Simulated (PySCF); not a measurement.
Gas-phase reaction: InH2Cl + 2 H → InH3 + HCl

Energies from PySCF, thermal terms from the rigid-rotor harmonic-oscillator model, ideal gas at 1 bar. † marks an energy on the PBE0/def2-TZVP geometry and frequencies. CCSD(T) freezes the core. Open shells (unrestricted): H (multiplicity 2); the rest are closed-shell singlets. B3LYP is the form with VWN-RPA correlation. In: scalar-relativistic def2 core potential, no spin-orbit coupling. InH2Cl, InH3: computed as isolated molecules; such fragments, hydroxides, amides, oligomers or adducts are transient or little studied in the gas. CCSD(T) isn't extrapolated to the basis-set limit; its ΔH°(298 K) is -305.5 kJ in def2-SVP and -321.4 kJ in def2-TZVPP. The harmonic model lacks anharmonicity and excited electronic states, which grow with temperature; levels with a mode under 35 cm⁻¹ are left out.

ΔH° and ΔS° at 298 K: B3LYP/def2-TZVP† -323 kJ, -90 J/K; BLYP/def2-TZVP† -319 kJ, -90 J/K; CCSD(T)/def2-TZVPP† -321 kJ, -90 J/K.

Problem. With the heat capacities included, give log10 K (1 bar) at 800, 1000, 1400, 1600, 2000 K from B3LYP/def2-TZVP†, BLYP/def2-TZVP†, CCSD(T)/def2-TZVPP†.

Solution. 
```json
[
 {"T (K)": "800", "B3LYP/def2-TZVP†": "16.0", "BLYP/def2-TZVP†": "15.8", "CCSD(T)/def2-TZVPP†": "15.9"},
 {"T (K)": "1000", "B3LYP/def2-TZVP†": "11.7", "BLYP/def2-TZVP†": "11.4", "CCSD(T)/def2-TZVPP†": "11.6"},
 {"T (K)": "1400", "B3LYP/def2-TZVP†": "6.6", "BLYP/def2-TZVP†": "6.5", "CCSD(T)/def2-TZVPP†": "6.6"},
 {"T (K)": "1600", "B3LYP/def2-TZVP†": "5.0", "BLYP/def2-TZVP†": "4.9", "CCSD(T)/def2-TZVPP†": "5.0"},
 {"T (K)": "2000", "B3LYP/def2-TZVP†": "2.8", "BLYP/def2-TZVP†": "2.7", "CCSD(T)/def2-TZVPP†": "2.7"}
]
```
